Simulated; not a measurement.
# Stack of 1T-ZrSSe under 2H-TaSTe, shifted by two thirds of the diagonal in a perpendicular field, part 2 of 4

What dipole does a perpendicular field induce in the stack of 1T-ZrSSe under 2H-TaSTe, shifted by two thirds of the diagonal? A positive field points along +c.

Plane-wave DFT, PBE-D3(BJ), built-in PAW.

So far. Step 2 (Relaxation): The lattice constant a goes from 3.699 to 3.574 Å.

**3. Single point, field 0**

A sawtooth potential applies the field, turning back in the middle of the vacuum. With the dipole correction the typed value is the field outside the slab. The induced dipole is small, so the SCF threshold is tight.

The cell differs from the one that the last finished run ended in (c 51.001 → 27.652 Å).

File input.yaml:

```yaml
crystal:
  lattice:
    - [3.574149645, 0.0, 0.0]
    - [-1.7870748225, 3.0953043895, 0.0]
    - [0.0, 0.0, 27.6524860714]
  atoms:
    - { symbol: Se, position: [0.6666666667, 0.3333333333, 0.325468024] }
    - { symbol: Zr, position: [0.0, 0.0, 0.3867849639] }
    - { symbol: S, position: [0.3333333333, 0.6666666667, 0.4400459468] }
    - { symbol: Te, position: [0.0, 0.0, 0.5545560114], spin: 0.01 }
    - { symbol: Ta, position: [0.6666666667, 0.3333333333, 0.6243071663], spin: 0.15 }
    - { symbol: S, position: [0.0, 0.0, 0.674531976], spin: 0.03 }
magnetization:
  spin_polarized: true
kpoints:
  mp_grid: { grid: [18, 18, 1] }
  band_path:
    path: [[0, 0, 0], [0.5, 0, 0], [0.33333333, 0.33333333, 0], [0, 0, 0]]
    npoints: 16
hamiltonian:
  xc: pbe
  dispersion: d3bj
scf:
  occupations: { method: fermi_dirac, width: 0.02585 }
  convergence: { dr2_threshold: 1.0e-10 }
efield:
  axis: 3
  dipole_correction: true
  ramp_position: 0.97
  ramp_width: 0.06
  amplitude: 0
output:
  dos: { projected: true, e_range: [-6, 5] }
  bader: true
  write_potential: true
  write_density: true
  volumetric_format: npy
  elf: true
```

Command:

```sh
> dft run input.yaml --threads 4 --pin off --max-ram 12288MiB --backend cpu --events-out ev --progress --plain --runs-dir out
```

Numbers of over 12 decimals in the logs are rounded to 6 here.

Log:

```text
[...]
Crystal: 6 atoms, lattice volume = 305.922 Å³
Basis set: ecut = 420 eV, 5883 PW (Γ)
Bands: 42, of which v1, the nominal top of the filled ones, is band 35 counted from 1 (34 counted from 0)
Symmetry: 6 space group operations
k-points: 37 of 324 (time reversal used)
[...]
Starting moments: Σ|m| = 0.19 μB on 3 of 6 sites
[...]
SCF iter   1: F=—  HF=-28377.805186 eV  |F-HF|=—  |Δ(HF+E_count)|=         —  Δρ=1.31e-2 (↑1.31e-2 ↓1.27e-2)  dr2=1.07e1  dr2_m=1.86e-3  M=0.051 μB ∫|m|=0.064 μB  β_m=0.41  ethr=3.10e-3  p=0.000 e·Å  D=1.68e-6 V/Å  ΔV_dip=-0.00 eV  dr2_dipole=3.38e0  V_vac-E_F(+/−)=6.05/6.05 eV  ⟨swp⟩=8.8  Hψ=13424  notcnv=0
[...]
efield: sawtooth ramp at fractional position 0.9700 (set: `efield.ramp_position`, or a place that a band, a saddle search or an elastic batch's reference lends), width 0.0600; the density the first Hamiltonian is built on has a dipole p = 0.000 e·Å; the dipole correction subtracts the counter field D = 1.68e-6 V/Å, which shifts the + side's vacuum level by -0.00 eV against the − side's; the planar-averaged density in the ramp window peaks in size at 9.1e-6 e/Å³
[...]
SCF iter   2: F=—  HF=-28377.491773 eV  |F-HF|=—  |Δ(HF+E_count)|=   3.13e-1  Δρ=8.38e-3 (↑8.38e-3 ↓8.17e-3)  dr2=4.25e0  dr2_m=4.97e-4  M=0.070 μB ∫|m|=0.073 μB  β_m=0.47  ethr=3.10e-3  p=-0.013 e·Å  D=-7.41e-3 V/Å  ΔV_dip=0.20 eV  dr2_dipole=1.56e0  V_vac-E_F(+/−)=5.75/5.55 eV  ⟨swp⟩=2.0  Hψ=4960  notcnv=0  defer=145
density mixer auto → msr1: a metal under ldos (density of states about μ 0.77 of a free-electron gas's, 48 screened modes)
SCF iter   3: F=—  HF=-28377.534364 eV  |F-HF|=—  |Δ(HF+E_count)|=   4.26e-2  Δρ=2.54e-3 (↑2.49e-3 ↓2.54e-3)  dr2=1.88e-1  dr2_m=2.40e-5  M=0.087 μB ∫|m|=0.088 μB  β_m=0.51  ethr=3.10e-3  p=0.000 e·Å  D=4.96e-5 V/Å  ΔV_dip=-0.00 eV  dr2_dipole=3.76e-2  V_vac-E_F(+/−)=5.41/5.41 eV  ⟨swp⟩=2.2  Hψ=4662  notcnv=0  defer=145
[...]
SCF iter  18: F=-28377.548894 eV  HF=-28377.548894 eV  |F-HF|=2.18e-11  |Δ(HF+E_count)|=  4.37e-11  Δρ=4.77e-8 (↑4.77e-8 ↓4.02e-8)  dr2=3.36e-11  dr2_m=1.42e-12  M=0.474 μB ∫|m|=0.486 μB  ethr=1.00e-12  p=-0.007 e·Å  D=-4.43e-3 V/Å  ΔV_dip=0.12 eV  dr2_dipole=4.94e-12  V_vac-E_F(+/−)=5.44/5.32 eV  ⟨swp⟩=11.3  Hψ=11239  notcnv=0
SCF 1 converged in 18 iterations: F = -28377.548894 eV  dr2 = 3.36e-11
[...]
at 2 of the mixer's solves, the last at iteration 9, it left a direction of its history that read negative out of its fit and stepped the other way along it
[...]
NSCF: frozen V_eff on 49 k-points
efield: sawtooth ramp at fractional position 0.9700 (kept from the solve that this one continues, or follows in the run), width 0.0600; the density the first Hamiltonian is built on has a dipole p = -0.007 e·Å; the dipole correction subtracts the counter field D = -4.43e-3 V/Å, which shifts the + side's vacuum level by +0.12 eV against the − side's; the planar-averaged density in the ramp window peaks in size at 9.1e-6 e/Å³
SCF converged after 18 iterations
Magnetization: 0.4745 μB (34.7372 up, 34.2628 down)
Absolute magnetization: 0.4866 μB (∫|ρ↑−ρ↓|, with the PAW one-centre terms)
[...]
Per-site moments (μB) at R_I (Å): [(4.819897271768735e-5, 1.101701), (0.000603421, 1.045776), (0.000316513, 1.045776), (0.014074, 1.165152), (0.198548, 1.026044), (0.032439, 1.026044)]
Free energy (F): -28377.548894 eV
[...]
Internal energy: -28377.542378 eV  (E = F + TS)
E sigma→0 (E₀):  -28377.545636 eV
Entropy (-TS):   -0.006516 eV (-1.086 meV/atom)
Fermi energy:    1.585671 eV
Dipole field:    D = -0.004429 V/Å  (p = -0.007488 e·Å, saw-weighted, corrected)
Work function:   Φ+ = 5.4399 eV   Φ− = 5.3174 eV
Levels:          The Fermi level and band energies are counted from a zero that moves with the ramp; work functions are not
[...]
--- Band table (eV; the first three rows and the last of 74) ---
  k-point 0 ↑: bands = [... 31 lower, 0.9523, 1.4514, 1.4514, 2.5475, 2.6353, 2.6353, 3.0986, 4.4386, ... 3 higher]
  k-point 1 ↑: bands = [... 31 lower, 0.9099, 1.1473, 1.3152, 2.4895, 2.6820, 2.7875, 3.1727, 4.3837, ... 3 higher]
  k-point 2 ↑: bands = [... 31 lower, 0.7444, 0.8055, 1.0426, 2.3045, 2.6236, 3.1052, 3.3622, 4.2016, ... 3 higher]
  k-point 36 ↓: bands = [... 31 lower, -0.9535, -0.9325, 0.1665, 2.0338, 3.2833, 3.6832, 3.8037, 3.8929, ... 3 higher]
--- Bader charges: 6 sites ---
  site symbol  charge [e]  shift [e]    m [muB]
     0     Se     -0.9071     0.0005     0.0002
     1     Zr      1.9303     0.0012     0.0009
     2      S     -1.0647     0.0006     0.0006
     3     Te     -0.4958     0.0006     0.0464
     4     Ta      1.4942     0.0034     0.3298
     5      S     -0.9568     0.0028     0.0965
  estimated error of the sums over rays = 8.6e-4 e
```

Elapsed: 47 s, on 4 threads of AMD EPYC 9R14 (Zen 4), shared host; peak memory 1.4 GiB.

Numbers from this step:

| Quantity | Value |
| --- | --- |
| energy at zero smearing | -28377.5456 eV |
| total moment | 0.4745 μB |
| site moments | 4.82e-5, 6.03e-4, 3.17e-4, 0.01407, 0.1985, 0.03244 μB |
| work function, upper face | 5.440 eV |
| work function, lower face | 5.317 eV |
| dipole along the normal | -0.007488 e·Å |
| step between the vacuum levels | 0.1225 eV |

Running mean over a fixed 2.7 Å (it still follows the layers) of the planar mean; the ramp of the sawtooth is left out. Electron's electrostatic potential energy less the Fermi level against z:

z (Å), electron's electrostatic potential energy less the Fermi level (eV) and a bar from the least value:
```
      3.5       5.32 ##############################
      4.0       5.32 ##############################
      4.5       5.32 ##############################
      5.0       5.32 ##############################
      5.5       5.31 ##############################
      6.0       5.28 ##############################
      6.5       5.14 #############################
      7.0       4.48 ############################
      7.5       3.12 #########################
      8.0       1.52 ######################
      8.5      -0.27 ##################
      9.0      -2.68 #############
      9.5      -5.92 ######
     10.0      -7.78 ##
     10.5      -8.48 #
     11.0      -8.84 
     11.5      -8.29 #
     12.0      -5.56 #######
     12.5      -2.33 ##############
     13.0      -0.42 ##################
     13.5       0.43 ###################
     14.0       1.17 #####################
     14.5       0.79 ####################
     15.0      -0.67 #################
     15.5      -2.53 #############
     16.0      -4.90 ########
     16.5      -6.54 #####
     17.0      -7.92 ##
     17.5      -8.42 #
     18.0      -8.06 ##
     18.5      -5.60 #######
     19.0      -2.30 ##############
     19.5       0.25 ###################
     20.0       2.52 ########################
     20.5       4.39 ############################
     21.0       5.22 ##############################
     21.5       5.39 ##############################
     22.0       5.43 ##############################
     22.5       5.44 ##############################
     23.0       5.44 ##############################
     23.5       5.44 ##############################
     24.0       5.44 ##############################
```

The density of states has structure finer than the step of the table below, so its rows give means over 0.2 eV, whole bins alone (the curve runs from -6 to 1.99 eV). Peaks (eV: height): total -4.46: 7.64, -4.02: 11.7, -3.77: 14.1, -3.24: 16.7, -3.02: 22.8, -2.03: 12.2, -1.40: 10.6; up -4.04: 8.22, -3.82: 7.48, -3.77: 7.17, -3.24: 10.1, -3.11: 7.06, -3.02: 10.8, -2.94: 7.26; down -4.02: 5.53, -3.77: 6.91, -3.27: 7.97, -3.02: 12.0, -2.94: 7.14, -2.03: 5.21, -1.34: 5.32.

Density of states against energy, zero at the Fermi level; means over each step; values in states/eV a cell:

| energy (eV) | total | up | down |
| --- | --- | --- | --- |
| -5.8 | 0.0645 | 0.0645 | 0 |
| -5.6 | 0.902 | 0.614 | 0.288 |
| -5.4 | 1.67 | 0.921 | 0.752 |
| -5.2 | 2.81 | 1.52 | 1.29 |
| -5.0 | 4.16 | 2.10 | 2.06 |
| -4.8 | 3.69 | 1.66 | 2.03 |
| -4.6 | 4.05 | 2.21 | 1.84 |
| -4.4 | 5.08 | 2.43 | 2.65 |
| -4.2 | 4.28 | 2.08 | 2.20 |
| -4.0 | 6.99 | 3.60 | 3.39 |
| -3.8 | 8.44 | 4.54 | 3.89 |
| -3.6 | 3.72 | 1.39 | 2.33 |
| -3.4 | 4.23 | 2.61 | 1.62 |
| -3.2 | 11.6 | 6.19 | 5.36 |
| -3.0 | 12.1 | 5.72 | 6.42 |
| -2.8 | 3.92 | 1.82 | 2.10 |
| -2.6 | 2.98 | 1.44 | 1.54 |
| -2.4 | 2.31 | 1.16 | 1.15 |
| -2.2 | 3.14 | 1.60 | 1.54 |
| -2.0 | 5.72 | 2.90 | 2.82 |
| -1.8 | 3.45 | 1.77 | 1.68 |
| -1.6 | 4.22 | 2.19 | 2.03 |
| -1.4 | 7.78 | 4.18 | 3.60 |
| -1.2 | 6.19 | 2.99 | 3.20 |
| -1.0 | 3.97 | 2.02 | 1.95 |
| -0.8 | 2.74 | 1.19 | 1.55 |
| -0.6 | 1.13 | 0.433 | 0.694 |
| -0.4 | 1.23 | 1.04 | 0.190 |
| -0.2 | 2.72 | 2.04 | 0.683 |
| 0.0 | 3.09 | 1.23 | 1.86 |
| 0.2 | 2.71 | 0.779 | 1.93 |
| 0.4 | 1.84 | 0.741 | 1.10 |
| 0.6 | 1.64 | 0.801 | 0.838 |
| 0.8 | 1.83 | 0.904 | 0.921 |
| 1.0 | 2.44 | 1.14 | 1.30 |
| 1.2 | 1.82 | 0.856 | 0.968 |
| 1.4 | 1.11 | 0.643 | 0.463 |
| 1.6 | 2.14 | 1.16 | 0.989 |
| 1.8 | 2.87 | 1.63 | 1.24 |

Projected DOS per atom over height of the atomic layer and energy from the Fermi level. Layers: Se Zr S Te Ta S from below.

Values in states/eV, 22 rows by 6 columns, each cell a mean:
```
0.30 1.32 0.22 0.13 0.63 0.03
0.19 0.89 0.15 0.02 0.15 0.01
0.23 1.55 0.19 0.01 0.13 0.05
0.17 0.95 0.17 0.01 0.28 0.11
0.13 0.72 0.14 0.07 0.72 0.16
0.05 0.30 0.06 0.27 1.86 0.40
0.17 0.05 0.08 0.16 0.90 0.26
0.35 0.13 0.15 0.67 0.69 0.10
1.01 0.30 0.50 1.67 0.95 0.46
1.39 0.36 0.74 2.12 0.89 0.87
1.74 0.38 0.81 0.56 0.27 0.18
1.43 0.38 0.74 0.61 0.29 0.19
0.86 0.38 0.42 0.53 0.23 0.15
1.17 1.60 2.46 0.72 0.72 1.35
1.08 1.05 1.74 0.57 1.14 2.50
0.88 0.67 1.02 0.67 0.71 1.42
1.30 0.94 1.51 0.73 0.64 1.13
0.38 0.58 0.99 0.94 0.80 1.13
0.29 0.57 0.95 0.49 0.59 0.78
0.19 0.33 0.46 0.62 0.77 1.10
0.01 0.02 0.04 0.41 0.40 0.56
0.00 0.00 0.00 0.04 0.04 0.05
```
Columns: height of the atomic layer (Å) from 9 to 18.7 (not evenly spaced); rows upwards: energy from the Fermi level (eV) from -5.96 to 1.96.

Projected DOS per atom, spin up over height of the atomic layer and energy from the Fermi level. Layers: Se Zr S Te Ta S from below.

Values in states/eV, 22 rows by 6 columns, each cell a mean:
```
0.14 0.65 0.11 0.09 0.40 0.02
0.10 0.45 0.08 0.02 0.13 0.00
0.11 0.77 0.10 0.00 0.03 0.01
0.09 0.48 0.08 0.01 0.13 0.06
0.06 0.36 0.07 0.01 0.16 0.06
0.03 0.15 0.03 0.13 0.79 0.17
0.08 0.02 0.04 0.13 0.77 0.23
0.18 0.07 0.08 0.24 0.29 0.04
0.50 0.15 0.24 0.79 0.52 0.19
0.70 0.18 0.38 1.12 0.49 0.45
0.86 0.19 0.40 0.29 0.15 0.10
0.72 0.19 0.37 0.30 0.15 0.10
0.42 0.19 0.21 0.27 0.12 0.07
0.59 0.80 1.24 0.37 0.27 0.49
0.54 0.53 0.88 0.29 0.66 1.38
0.45 0.33 0.50 0.29 0.33 0.64
0.64 0.48 0.77 0.38 0.36 0.62
0.19 0.28 0.48 0.48 0.40 0.56
0.15 0.29 0.47 0.22 0.27 0.33
0.09 0.17 0.23 0.31 0.42 0.58
0.00 0.01 0.02 0.22 0.23 0.32
0.00 0.00 0.00 0.04 0.04 0.05
```
Columns: height of the atomic layer (Å) from 9 to 18.7 (not evenly spaced); rows upwards: energy from the Fermi level (eV) from -5.96 to 1.96.

Projected DOS per atom, spin down over height of the atomic layer and energy from the Fermi level. Layers: Se Zr S Te Ta S from below.

Ten even steps from '_' (0.00 states/eV) to '@' (1.23 states/eV), each cell a mean:
```
..++____..__
__--________
__**________
__--____..__
__::____==__
__..__..%%..
________..__
..____----__
==..::##--::
++..::%%----
##..--::____
++..::::..__
--....::____
==**@@::--##
====**::--@@
--::==----**
++--**::::==
..::==----==
..::--::::--
__....::::==
______......
____________
```
Columns: height of the atomic layer (Å) from 9 to 18.7 (not evenly spaced); rows upwards: energy from the Fermi level (eV) from -5.96 to 1.96.

Deep bands are left out, so band numbers here count from the lowest band kept and differ from the log's. The electronic bands at the labelled points (eV, zero at the Fermi level; # counts the bands kept):

```csv
point,up #11,up #12,up #13,up #14,down #11,down #12,down #13,down #14
Γ,-0.13,-0.13,0.96,1.05,-0.13,-0.13,1.05,1.05
halfway,-1.10,-0.97,-0.12,0.52,-1.10,-0.85,0.15,0.53
M,-1.20,-0.85,-0.50,-0.03,-1.20,-0.79,-0.21,-0.03
halfway,-2.02,-1.41,-0.06,0.91,-2.02,-1.36,0.22,0.91
K,-2.52,-1.48,0.14,1.38,-2.52,-1.42,0.45,1.70
halfway,-1.34,-1.10,-0.10,1.15,-1.34,-1.02,0.16,1.15
Γ,-0.13,-0.13,0.96,1.05,-0.13,-0.13,1.05,1.05
```

Site moment by atom:

```csv
atom,site moment (μB)
Se1,0.000
Zr2,0.001
S3,0.000
Te4,0.014
Ta5,0.199
S6,0.032
```

Spin density in the ca plane at fractional y = 1.000, with atoms of Zr and Te and S within 0.2 Å of it.

Ten even steps from '0' (-0.24 × 1e-2 e/Å³) to '9' (4.36 × 1e-2 e/Å³), each cell a mean:
```
00000000000000000000000000000000000000000013
00000000000000000000000000000000100012211112
00000000000000000000000000000000110123542111
00000000000000000000000000000000000025863111
00000000000000000000000000000000000025973111
00000000000000000000000000000000000124752111
00000000000000000000000000000000111112321111
00000000000000000000000000000000000001110013
00000000000000000000000000000000000000000003
```
Columns run along c (16.0 Å, from fractional 0.12 to 0.70 of the cell), rows up along a (3.6 Å). Atoms in or near the plane, at fractional coordinates: Zr at (0.39, 0.00), Te at (0.55, 0.00), S at (0.67, 0.00).

Electrostatic potential energy in the ca plane at fractional y = 1.000, with atoms of Zr and Te and S within 0.2 Å of it. With pseudopotentials it is smooth inside the atoms' cores, unlike the true potential.

Values in eV, 5 rows by 16 columns, each cell a mean:
```
  7   7   6   3 -22 -33  -2   6  -1  -3  -8   1 -18 -23   5   7
  7   7   5   1  -3  -6   1   5   4  -4  -2  -3  -2   2   6   7
  7   7   4  -2   2   2   0   4   6   4   2  -8  -2   5   7   7
  7   7   6   2  -7 -13   1   5   3  -8  -5  -1  -4  -3   6   7
  7   7   6   3 -26 -36  -4   6  -2   1  -6   2 -22 -26   5   7
```
Columns run along c (16.0 Å, from fractional 0.21 to 0.79 of the cell; values clipped at the 3rd and 97th percentile), rows up along a (3.6 Å). Atoms in or near the plane, at fractional coordinates: Zr at (0.39, 0.00), Te at (0.55, 0.00), S at (0.67, 0.00).

ELF in the ca plane at fractional y = 1.000, with atoms of Zr and Te and S within 0.2 Å of it. It is the smooth field of the valence electrons, not physical close to the nuclei.

Ten even steps from '0' (0.00) to '9' (0.93), each cell a mean:
```
01112765851000058620024424763499974100000000
23432478622321037753356423788899752000000000
56764212136763004665566311367776420000000000
77777411368886200233443111123321000000000000
78877522578886200012332112111100000000000000
67776311257875102455564211245543100000000000
45652245324542016765566422588888631000000000
12212788841110048641135423786799863100000000
00103842761000158610024424750299974100000000
```
Columns run along c (16.0 Å, from fractional 0.30 to 0.88 of the cell), rows up along a (3.6 Å). Atoms in or near the plane, at fractional coordinates: Zr at (0.39, 0.00), Te at (0.55, 0.00), S at (0.67, 0.00).

The work function of the upper face is 5.44 eV.

**4. Atoms held, field 0.1 V/Å**

Edit input.yaml of step 3 so:

```diff
@@ -28,8 +28,6 @@
   dipole_correction: true
-  ramp_position: 0.97
-  ramp_width: 0.06
-  amplitude: 0
+  ramp_position: 0.9548
+  ramp_width: 0.085
+  amplitude: 0.1
 output:
-  dos: { projected: true, e_range: [-6, 5] }
-  bader: true
   write_potential: true
@@ -37,2 +35 @@
   volumetric_format: npy
-  elf: true
```

Log:

```text
[...]
Crystal: 6 atoms, lattice volume = 305.922 Å³
Basis set: ecut = 420 eV, 5883 PW (Γ)
Bands: 42, of which v1, the nominal top of the filled ones, is band 35 counted from 1 (34 counted from 0)
Symmetry: 6 space group operations
k-points: 37 of 324 (time reversal used)
[...]
Starting moments: Σ|m| = 0.19 μB on 3 of 6 sites
[...]
k-point 0 ↑: bands = [... 31 lower, 0.9565, 1.4448, 1.4448, 2.5612, 2.6328, 2.6328, 3.0928, 4.4458, ... 3 higher]
  k-point 1 ↑: bands = [... 31 lower, 0.9140, 1.1409, 1.3089, 2.5025, 2.6791, 2.7846, 3.1664, 4.3915, ... 3 higher]
  k-point 2 ↑: bands = [... 31 lower, 0.7437, 0.8093, 1.0366, 2.3156, 2.6202, 3.1020, 3.3554, 4.2069, ... 3 higher]
  k-point 36 ↓: bands = [... 31 lower, -0.9592, -0.9467, 0.1754, 2.0410, 3.2920, 3.6810, 3.7983, 3.8876, ... 3 higher]
[key lines of the parts left out:]
SCF converged after 19 iterations
Magnetization: 0.4809 μB (34.7405 up, 34.2595 down)
Free energy (F): -28377.551687 eV
Fermi energy:    1.591765 eV
Dipole field:    D = 0.037467 V/Å  (p = 0.063342 e·Å, saw-weighted, corrected)
```

It took 36 s on 4 threads; peak memory 1.4 GiB; 2.3 min of CPU time.

The dipole is 0.0633 e·Å, 0.0708 e·Å from its value without field.

**5. Atoms held, field -0.1 V/Å**

Edit input.yaml of step 4 so:

```diff
@@ -30,3 +30,3 @@
   ramp_width: 0.085
-  amplitude: 0.1
+  amplitude: -0.1
 output:
```

Log:

```text
[...]
Crystal: 6 atoms, lattice volume = 305.922 Å³
Basis set: ecut = 420 eV, 5883 PW (Γ)
Bands: 42, of which v1, the nominal top of the filled ones, is band 35 counted from 1 (34 counted from 0)
Symmetry: 6 space group operations
k-points: 37 of 324 (time reversal used)
[...]
Starting moments: Σ|m| = 0.19 μB on 3 of 6 sites
[...]
k-point 0 ↑: bands = [... 31 lower, 0.9483, 1.4580, 1.4580, 2.5335, 2.6379, 2.6379, 3.1043, 4.4315, ... 3 higher]
  k-point 1 ↑: bands = [... 31 lower, 0.9059, 1.1537, 1.3216, 2.4764, 2.6849, 2.7904, 3.1788, 4.3758, ... 3 higher]
  k-point 2 ↑: bands = [... 31 lower, 0.7454, 0.8018, 1.0487, 2.2934, 2.6270, 3.1085, 3.3688, 4.1964, ... 3 higher]
  k-point 36 ↓: bands = [... 31 lower, -0.9476, -0.9184, 0.1577, 2.0267, 3.2747, 3.6854, 3.8092, 3.8983, ... 3 higher]
[key lines of the parts left out:]
SCF converged after 19 iterations
Magnetization: 0.4679 μB (34.7339 up, 34.2661 down)
Free energy (F): -28377.553185 eV
Fermi energy:    1.579669 eV
Dipole field:    D = -0.046328 V/Å  (p = -0.078324 e·Å, saw-weighted, corrected)
```

The job ended after 35 s (4 threads; peak memory 1.4 GiB; 2.3 min of CPU time).

The dipole is -0.0783 e·Å, -0.0708 e·Å from its value without field.

(Continued in part 3 of 4.)

[Logs are printed without paths, hosts, clocks, repeated set-up lines and the standing remarks that a program may print on its own settings, such as how far it seeks lower states.]

[Hosts, paths, dates, database ids (printed as entryN), source tags and the programs' standing remarks are cut or masked in the printed files.]

[Maps of the electrostatic potential energy from the program leave out the sawtooth potential of an applied field or a dipole correction, so their vacuum need not be flat; planar profiles and work functions include it.]

[The density of states shown here was stored with 400 of the rows of the run's finer table, so its peaks can read low, often by over a quarter, or be missed, and its means over a window can be off by a tenth or more.]
